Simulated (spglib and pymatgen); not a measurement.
Space group Pnma (No. 62); a = 12.154 Å, b = 9.631 Å, c = 8.710 Å, α = 90.00°, β = 90.00°, γ = 90.00°

| atom | site | symmetry | x | y | z |
|---|---|---|---|---|---|
| Ba | 8d | 1 | 0.3178 | 0.0185 | 0.0770 |
| Ba | 4c | .m. | 0.0197 | 0.7500 | 0.1132 |
| Ge | 4c | .m. | 0.0993 | 0.2500 | 0.3056 |
| S | 8d | 1 | 0.0563 | 0.0610 | 0.1804 |
| S | 4c | .m. | 0.0025 | 0.2500 | 0.5180 |
| S | 4c | .m. | 0.2793 | 0.2500 | 0.3496 |
| S | 4c | .m. | 0.2346 | 0.2500 | 0.8185 |

Q: List the strongest reflections for Co Kα radiation (λ = 1.79026 Å).

A: Simulated powder pattern, Co Kα, λ = 1.79026 Å (kinematic, ideal powder, no thermal factors, no anomalous dispersion; the 30 strongest lines at most, above 1 %, up to 2θ = 90°):

```tsv
2θ (°)	d (Å)	I/Imax (%)	hkl
25.22	4.100	27	(102)
25.98	3.982	36	(121)
27.44	3.774	67	(220)
27.45	3.772	48	(112)
28.21	3.673	84	(301)
29.96	3.463	30	(221)
32.18	3.230	17	(022)
33.33	3.122	100	(122)
35.66	2.924	15	(131)
35.70	2.921	34	(321)
36.36	2.869	46	(401)
36.58	2.852	35	(222)
38.00	2.750	19	(411)
39.96	2.620	19	(203)
41.48	2.528	43	(213)+(132)
43.65	2.408	47	(040)
45.78	2.301	20	(223)
48.52	2.179	19	(332)
49.37	2.143	20	(104)
50.32	2.106	36	(521)
50.48	2.099	16	(403)
52.79	2.014	24	(341)
55.44	1.924	14	(423)
58.07	1.844	14	(441)
66.92	1.623	18	(125)
67.42	1.613	15	(702)
67.99	1.601	15	(144)
70.45	1.552	17	(253)+(260)
76.31	1.449	12	(820)
83.83	1.340	14	(742)
```

The structure is the DFT-relaxed one (GGA, GGA+U or r2SCAN) of Materials Project entry mp-1200759. Analysis: spglib and pymatgen, 0.01 Å.
